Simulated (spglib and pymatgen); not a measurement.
```cif
data_Cs4Dy4Se12Zn4
_chemical_formula_sum 'Cs4 Dy4 Zn4 Se12'
_space_group_name_H-M_alt 'Cmcm'
_space_group_IT_number 63
_space_group_name_Hall '-C 2c 2'
_cell_length_a 4.21520
_cell_length_b 16.08958
_cell_length_c 10.99342
_cell_angle_alpha 90.000
_cell_angle_beta 90.000
_cell_angle_gamma 90.000
loop_
_atom_site_label
_atom_site_type_symbol
_atom_site_symmetry_multiplicity
_atom_site_Wyckoff_symbol
_atom_site_fract_x
_atom_site_fract_y
_atom_site_fract_z
_atom_site_occupancy
Cs1 Cs 4 c 0.00000 0.25857 0.25000 1
Dy1 Dy 4 a 0.00000 0.00000 0.00000 1
Zn1 Zn 4 c 0.00000 0.53989 0.25000 1
Se1 Se 8 f 0.00000 0.61695 0.05818 1
Se2 Se 4 c 0.00000 0.05436 0.75000 1
```

Question: Treat the ions as point charges Cs +1, Dy +3, Zn +2, Se -2: what are the Madelung potentials and the lattice sum per formula unit?

Answer: Ewald energy -106.02 eV per CsDyZnSe3 (-10229 kJ/mol). Potentials: Cs (4c) -9.39 V, Dy (4a) -21.06 V, Zn (4c) -15.52 V, Se (8f) 17.41 V, Se (4c) 19.40 V (zero of potential: the cell average). This is the point-charge term alone, without repulsion, polarisation or covalency.

Structure: Materials Project mp-1102146, relaxed with DFT. (spglib and pymatgen; tolerance 0.01 Å.)
